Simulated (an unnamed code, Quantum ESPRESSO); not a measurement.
# 1T-PbSe2, 1 layer: biaxial strain by an ASE script, part 2 of 2

Aim: band edges, gap and stiffness of 1T-PbSe2, 1 layer under biaxial strain.

Quantum ESPRESSO 7.5; plane-wave DFT, PBE, GBRV ultrasoft pseudopotentials; geometry by the unnamed code with PAW datasets.

So far: Set-up; Geometry from the unnamed code.

## 3. Running the series

Under ESM bc1 levels count from the vacuum, or from the mean of the two vacuum levels where the sheet has a dipole, so band edges at unlike strains can be compared.

Level of this step: plane-wave DFT, PBE, GBRV ultrasoft pseudopotentials (Quantum ESPRESSO 7.5).

The input, run.py:

```python
import json
import numpy as np
from ase import Atoms
from ase.calculators.espresso import Espresso, EspressoProfile

profile = EspressoProfile(command='mpirun -n 4 pw.x -nk 4', pseudo_dir='../pseudo')
pseudopotentials = {'Pb': 'pb_pbe_v1.uspp.F.UPF', 'Se': 'se_pbe_v1.uspp.F.UPF'}
system = {'ecutwfc': 40, 'ecutrho': 200, 'occupations': 'smearing', 'smearing': 'fd', 'degauss': 0.002}


def calculator(name, kpts, **extra):
    data = dict(control=dict(tprnfor=True, verbosity='high', disk_io='none'),
                system=system | extra,
                electrons=dict(conv_thr=1e-09, mixing_beta=0.4, mixing_mode='plain',
                               electron_maxstep=100))
    return Espresso(profile=profile, directory=name, pseudopotentials=pseudopotentials, kpts=kpts, input_data=data)


def centre(atoms):
    z = atoms.positions[:, 2]
    atoms.positions[:, 2] -= (z.max() + z.min()) / 2  # ESM wants the slab about z = 0
    return atoms

sheet = Atoms(
    ['Se', 'Pb', 'Se'],
    scaled_positions=[
        [0.6666666667, 0.3333333333, 0.4061470496],
        [0.0000000000, 0.0000000000, 0.5000000028],
        [0.3333333333, 0.6666666667, 0.5938529475]],
    cell=[
        [3.999478216716, 0.000000000000, 0.000000000000],
        [-1.999739108358, 3.463649737558, 0.000000000000],
        [0.000000000000, 0.000000000000, 17.857502050200]],
    pbc=True)

rows = []
for strain in [-0.03, -0.015, 0.0, 0.015, 0.03]:
    atoms = sheet.copy()
    atoms.set_cell(sheet.cell.array * [[1 + strain], [1 + strain], [1]], scale_atoms=True)
    atoms = centre(atoms)
    atoms.calc = calculator(f's{strain:+.3f}', (12, 12, 1), assume_isolated='esm', esm_bc='bc1', nbnd=17)
    energy = atoms.get_potential_energy()
    levels = np.array([atoms.calc.get_eigenvalues(kpt=i) for i in range(len(atoms.calc.get_ibz_k_points()))])
    top, bottom = levels[:, 12].max(), levels[:, 13].min()
    direct = (levels[:, 13] - levels[:, 12]).min()
    rows.append([strain, energy, top, bottom, direct])
    print(f'strain {strain:+.3f}: E = {energy:.5f} eV, valence top {top:.3f}, conduction bottom {bottom:.3f}, '
          f'gap {bottom - top:.3f}, least direct gap {direct:.3f} eV')

x, energy, top, bottom, direct = np.array(rows).T
area = np.linalg.norm(np.cross(*sheet.cell[:2]))
stiffness = np.polyfit(x, energy, 2)[0] / area * 16.0218  # C11 + C12, heights clamped
print(f'valence and conduction edges move by {np.polyfit(x, top, 1)[0]:.2f} and {np.polyfit(x, bottom, 1)[0]:.2f} eV per unit biaxial strain')
print(f'C11 + C12 with clamped heights: {stiffness:.1f} N/m')
json.dump(dict(rows=rows, stiffness=stiffness), open('result.json', 'w'))
```

Started as:

```console
$ OMP_NUM_THREADS=1 python run.py
```

Log:

```text
strain -0.030: E = -3419.91798 eV, valence top -5.817, conduction bottom -5.754, gap 0.063, least direct gap 0.401 eV
strain -0.015: E = -3419.96361 eV, valence top -5.924, conduction bottom -5.831, gap 0.093, least direct gap 0.388 eV
strain +0.000: E = -3419.97783 eV, valence top -6.021, conduction bottom -5.903, gap 0.117, least direct gap 0.374 eV
strain +0.015: E = -3419.96447 eV, valence top -6.108, conduction bottom -5.971, gap 0.137, least direct gap 0.358 eV
strain +0.030: E = -3419.92701 eV, valence top -6.187, conduction bottom -6.034, gap 0.152, least direct gap 0.340 eV
valence and conduction edges move by -6.15 and -4.67 eV per unit biaxial strain
C11 + C12 with clamped heights: 71.1 N/m
```

The input that ASE wrote for the first run, and its log:

```
&CONTROL
   verbosity        = 'high'
   tprnfor          = .true.
   disk_io          = 'none'
   pseudo_dir       = '../pseudo'
/
&SYSTEM
   nbnd             = 17
   ecutwfc          = 40
   ecutrho          = 200
   occupations      = 'smearing'
   degauss          = 0.002
   smearing         = 'fd'
   assume_isolated  = 'esm'
   esm_bc           = 'bc1'
   ntyp             = 2
   nat              = 3
   ibrav            = 0
/
&ELECTRONS
   electron_maxstep = 100
   conv_thr         = 1e-09
   mixing_mode      = 'plain'
   mixing_beta      = 0.4
/
&IONS
/
&CELL
/
&FCP
/
&RISM
/
ATOMIC_SPECIES
Se 78.971 se_pbe_v1.uspp.F.UPF
Pb 207.2 pb_pbe_v1.uspp.F.UPF

K_POINTS automatic
12 12 1  0 0 0

CELL_PARAMETERS angstrom
3.87949387021452 0.00000000000000 0.00000000000000
-1.93974693510726 3.35974024543126 0.00000000000000
0.00000000000000 0.00000000000000 17.85750205020000

ATOMIC_POSITIONS angstrom
Se 1.9397469353 1.1199134150 -1.6759792283  
Pb 0.0000000000 0.0000000000 0.0000000759  
Se -0.0000000002 2.2398268304 1.6759792283
```

```text
Program PWSCF v.7.5 starts
[citation notice left out]

     Parallel version (MPI & OpenMP), running on       4 processor cores
     Number of MPI processes:                 4
     Threads/MPI process:                     1

     MPI processes distributed on     1 nodes
[... 1 line left out ...]

Warning: card &CELL ignored
Warning: card &FCP ignored
Warning: card &RISM ignored

     Current dimensions of program PWSCF are:
     Max number of different atomic species (ntypx) = 10
     Max number of k-points (npk) =  40000
     Max angular momentum in pseudopotentials (lmaxx) =  4
     Message from routine setup:
     using ibrav=0 with symmetry is DISCOURAGED, use correct ibrav instead

     K-points division:     npool     =       4
     Subspace diagonalization in iterative solution of the eigenvalue problem:
     a serial algorithm will be used

     G-vector sticks info
     --------------------
     sticks:   dense  smooth     PW     G-vecs:    dense   smooth      PW
     Sum         745     595    169                75175    53793    8583

     Using Slab Decomposition

     bravais-lattice index     =            0
     lattice parameter (alat)  =       7.3312  a.u.
     unit-cell volume          =    1570.7175 (a.u.)^3
     number of atoms/cell      =            3
     number of atomic types    =            2
     number of electrons       =        26.00
     number of Kohn-Sham states=           17
     kinetic-energy cutoff     =      40.0000  Ry
     charge density cutoff     =     200.0000  Ry
     scf convergence threshold =      1.0E-09
     mixing beta               =       0.4000
     number of iterations used =            8  plain     mixing
     Exchange-correlation= SLA  PW   PBE  PBE
                           (   1   4   3   4   0   0   0)

     Effective Screening Medium Method
     =================================
     Boundary Conditions: Vacuum-Slab-Vacuum
     total charge in unit cell        =   0.0000
     grid points for fit at edges     =        4

[... 10 lines left out ...]
     PseudoPot. # 1 for Se read from file:
     ../pseudo/se_pbe_v1.uspp.F.UPF
     Pseudo is Ultrasoft + core correction, Zval =  6.0
     Generated by new atomic code, or converted to UPF format
     Using radial grid of  877 points,  6 beta functions with:
                l(1) =   0
                l(2) =   0
                l(3) =   1
                l(4) =   1
                l(5) =   2
                l(6) =   2
     Q(r) pseudized with  8 coefficients,  rinner =    1.300   1.300   1.300
                                                       1.300   1.300

     PseudoPot. # 2 for Pb read from file:
     ../pseudo/pb_pbe_v1.uspp.F.UPF
     Pseudo is Ultrasoft + core correction, Zval = 14.0
     Generated by new atomic code, or converted to UPF format
     Using radial grid of  899 points,  6 beta functions with:
                l(1) =   0
                l(2) =   0
[... 603 lines left out ...]

          k = 0.0000 0.0000 0.0000 (  6757 PWs)   bands (ev):

   -22.4174 -22.4174 -22.3540 -22.3144 -22.3144 -19.4537 -18.0937 -12.5409
    -7.2580  -6.3424  -6.3424  -5.8198  -5.8198  -5.0662  -2.7246  -1.0715
    -1.0714

     occupation numbers
     1.0000   1.0000   1.0000   1.0000   1.0000   1.0000   1.0000   1.0000
     1.0000   1.0000   1.0000   0.8751   0.8751   0.0000   0.0000   0.0000
     0.0000

[... 144 lines left out ...]

     the Fermi energy is    -5.7668 ev

!    total energy              =    -251.35935765 Ry
     estimated scf accuracy    <          9.4E-10 Ry
     smearing contrib. (-TS)   =      -0.00018080 Ry
     internal energy E=F+TS    =    -251.35917685 Ry

     The total energy is F=E-TS. E is the sum of the following terms:
     one-electron contribution =     465.22773045 Ry
     hartree contribution      =    -229.04915359 Ry
     xc contribution           =    -122.80376923 Ry
     ewald contribution        =    -364.73398448 Ry

     convergence has been achieved in  26 iterations

     negative rho (up, down):  1.827E-02 0.000E+00

     Forces acting on atoms (cartesian axes, Ry/au):

     atom    1 type  1   force =     0.00000000    0.00000000   -0.01163582
     atom    2 type  2   force =     0.00000000   -0.00000000    0.00000000
     atom    3 type  1   force =     0.00000000    0.00000000    0.01163582
     The non-local contrib.  to forces
     atom    1 type  1   force =     0.00000000   -0.00000000    0.21775699
     atom    2 type  2   force =     0.00000000   -0.00000000    0.00000000
     atom    3 type  1   force =     0.00000000    0.00000000   -0.21775699
     The ionic contribution  to forces
     atom    1 type  1   force =    -0.00000000    0.00000000  -29.82787425
     atom    2 type  2   force =    -0.00000000   -0.00000000    0.00000064
     atom    3 type  1   force =     0.00000000   -0.00000000   29.82787362
     The local contribution  to forces
     atom    1 type  1   force =    -0.00000000    0.00000000   29.62192809
     atom    2 type  2   force =    -0.00000000    0.00000000   -0.00000124
     atom    3 type  1   force =     0.00000000   -0.00000000  -29.62191939
     The core correction contribution to forces
     atom    1 type  1   force =     0.00000000   -0.00000000   -0.02339610
     atom    2 type  2   force =     0.00000000    0.00000000   -0.00000031
     atom    3 type  1   force =    -0.00000000    0.00000000    0.02339610
     The Hubbard contrib.    to forces
     atom    1 type  1   force =     0.00000000    0.00000000    0.00000000
     atom    2 type  2   force =     0.00000000    0.00000000    0.00000000
     atom    3 type  1   force =     0.00000000    0.00000000    0.00000000
     The SCF correction term to forces
     atom    1 type  1   force =    -0.00000000    0.00000000   -0.00004651
     atom    2 type  2   force =    -0.00000000    0.00000000   -0.00000001
     atom    3 type  1   force =     0.00000000   -0.00000000    0.00004651

     Total force =     0.016456     Total SCF correction =     0.000066
     Message from routine punch:
     Nothing written, as per user request (disk_io='none')

[... 1 line left out ...]

[... 1 line left out ...]

[... 1 line left out ...]

[... 3 lines left out ...]

[... 1 line left out ...]

[... 2 lines left out ...]

[... 1 line left out ...]

[... 1 line left out ...]

=------------------------------------------------------------------------------=
   JOB DONE.
=------------------------------------------------------------------------------=
```

Numbers from this step:

```
biaxial stiffness : 71.14 N/m
```

The band edge from the vacuum level by biaxial strain:

```
biaxial strain (%)  valence top (eV)  conduction bottom (eV)
             -3.00             -5.82                   -5.75
             -1.50             -5.92                   -5.83
              0.00             -6.02                   -5.90
              1.50             -6.11                   -5.97
              3.00             -6.19                   -6.03
```

Table of gap by biaxial strain:

```
biaxial strain (%)  on the mesh (eV)  least direct (eV)
             -3.00            0.0634              0.401
             -1.50            0.0927              0.388
              0.00             0.117              0.374
              1.50             0.137              0.358
              3.00             0.152              0.341
```

Table of energy over the lowest by biaxial strain:

```
biaxial strain (%)  energy over the lowest (meV)
             -3.00                          59.8
             -1.50                          14.2
              0.00                             0
              1.50                          13.4
              3.00                          50.8
```

## 4. Running the series: PBE, SG15 norm-conserving

Level of this step: plane-wave DFT, PBE, SG15 norm-conserving pseudopotentials (Quantum ESPRESSO 7.5).

run.py, as its differences from the input of step 3:

```diff
@@ -6,4 +6,4 @@
 profile = EspressoProfile(command='mpirun -n 4 pw.x -nk 4', pseudo_dir='../pseudo')
-pseudopotentials = {'Pb': 'pb_pbe_v1.uspp.F.UPF', 'Se': 'se_pbe_v1.uspp.F.UPF'}
-system = {'ecutwfc': 40, 'ecutrho': 200, 'occupations': 'smearing', 'smearing': 'fd', 'degauss': 0.002}
+pseudopotentials = {'Pb': 'Pb_ONCV_PBE-1.2.upf', 'Se': 'Se_ONCV_PBE-1.2.upf'}
+system = {'ecutwfc': 60, 'ecutrho': 240, 'occupations': 'smearing', 'smearing': 'fd', 'degauss': 0.002}
```

Started as:

```console
$ OMP_NUM_THREADS=1 python run.py
```

Log:

```text
strain -0.030: E = -2050.48547 eV, valence top -5.811, conduction bottom -5.753, gap 0.059, least direct gap 0.396 eV
strain -0.015: E = -2050.53304 eV, valence top -5.918, conduction bottom -5.830, gap 0.088, least direct gap 0.383 eV
strain +0.000: E = -2050.54908 eV, valence top -6.014, conduction bottom -5.902, gap 0.112, least direct gap 0.369 eV
strain +0.015: E = -2050.53742 eV, valence top -6.102, conduction bottom -5.970, gap 0.131, least direct gap 0.353 eV
strain +0.030: E = -2050.50153 eV, valence top -6.181, conduction bottom -6.034, gap 0.147, least direct gap 0.335 eV
valence and conduction edges move by -6.15 and -4.68 eV per unit biaxial strain
C11 + C12 with clamped heights: 71.5 N/m
```

Read from the output:

| Property | Result |
| --- | --- |
| biaxial stiffness | 71.46 N/m |

Table of band edge from the vacuum level by biaxial strain:

```
biaxial strain (%)  valence top (eV)  conduction bottom (eV)
             -3.00             -5.81                   -5.75
             -1.50             -5.92                   -5.83
              0.00             -6.01                   -5.90
              1.50             -6.10                   -5.97
              3.00             -6.18                   -6.03
```

Gap against biaxial strain:

```
biaxial strain (%)  on the mesh (eV)  least direct (eV)
             -3.00            0.0585              0.396
             -1.50            0.0876              0.383
              0.00             0.112              0.369
              1.50             0.132              0.352
              3.00             0.147              0.335
```

The energy over the lowest by biaxial strain:

```
biaxial strain (%)  energy over the lowest (meV)
             -3.00                          63.6
             -1.50                          16.0
              0.00                             0
              1.50                          11.7
              3.00                          47.6
```

## 5. Worked from the printed numbers

Under equal strain ε in the plane, E = A (C11 + C12) ε². From the points at ±1.5 %: d²E/dε² = (14.22 + 13.36 − 2 × 0.00) meV / 0.015² = 123 eV, and 123/(2 × 13.853 Å²) × 16.02 = 71 N/m.

## 6. What came out

| Item | Value |
| --- | --- |
| C11 + C12, heights clamped, PBE, GBRV ultrasoft | 71 N/m |
| gap on the mesh at zero strain, PBE, GBRV ultrasoft | 0.12 eV |
| valence top below the vacuum at zero strain, PBE, GBRV ultrasoft | 6.02 eV |
| shift of the valence top per unit biaxial strain, PBE, GBRV ultrasoft | -6.2 eV |
| shift of the conduction bottom per unit biaxial strain, PBE, GBRV ultrasoft | -4.7 eV |
| C11 + C12, heights clamped, PBE, SG15 norm-conserving | 71 N/m |
| gap on the mesh at zero strain, PBE, SG15 norm-conserving | 0.11 eV |
| valence top below the vacuum at zero strain, PBE, SG15 norm-conserving | 6.01 eV |
| shift of the valence top per unit biaxial strain, PBE, SG15 norm-conserving | -6.2 eV |
| shift of the conduction bottom per unit biaxial strain, PBE, SG15 norm-conserving | -4.7 eV |

What this shows: The sheet's biaxial stiffness comes to 71 N/m and its gap at zero strain to 0.12 eV (PBE, GBRV ultrasoft). From −3 % to +3 % the gap on the mesh goes from 0.06 to 0.15 eV; it is indirect at every strain. Heights are clamped under strain, which makes a sheet with several atomic planes too stiff. Semilocal gaps are too small. Spin-orbit coupling is left out; depending on the atoms that carry the levels of interest, it can split and shift them by tenths of an eV to an eV or more.

[Logs are printed without paths, hosts, clocks, repeated set-up lines and the standing remarks that a program may print on its own settings, such as how far it seeks lower states.]

[Hosts, paths, dates, database ids (printed as entryN), source tags and the programs' standing remarks are cut or masked in the printed files.]

[Maps of the electrostatic potential energy from the unnamed code leave out the sawtooth potential of an applied field or a dipole correction, so their vacuum need not be flat; planar profiles and work functions include it.]
